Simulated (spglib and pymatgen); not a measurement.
**LiMg in R-3m**

Space group R-3m, hexagonal axes (No. 166); a = 3.0915 Å, b = 3.0915 Å, c = 15.2432 Å, α = 90.00°, β = 90.00°, γ = 120.00°

```json
[
 {"atom": "Li", "site": "3a", "symmetry": "-3m", "x": "0.0000", "y": "0.0000", "z": "0.0000"},
 {"atom": "Mg", "site": "3b", "symmetry": "-3m", "x": "0.0000", "y": "0.0000", "z": "0.5000"}
]
```

Question: Generate every atomic position in the conventional cell.

Answer: 6 atoms, in fractional coordinates:

```csv
atom,x,y,z
Li,0.0000,0.0000,0.0000
Li,0.3333,0.6667,0.6667
Li,0.6667,0.3333,0.3333
Mg,0.0000,0.0000,0.5000
Mg,0.3333,0.6667,0.1667
Mg,0.6667,0.3333,0.8333
```

Coordinates from mp-1094578 of the Materials Project (computed, not measured). Analysis: spglib and pymatgen, 0.01 Å.
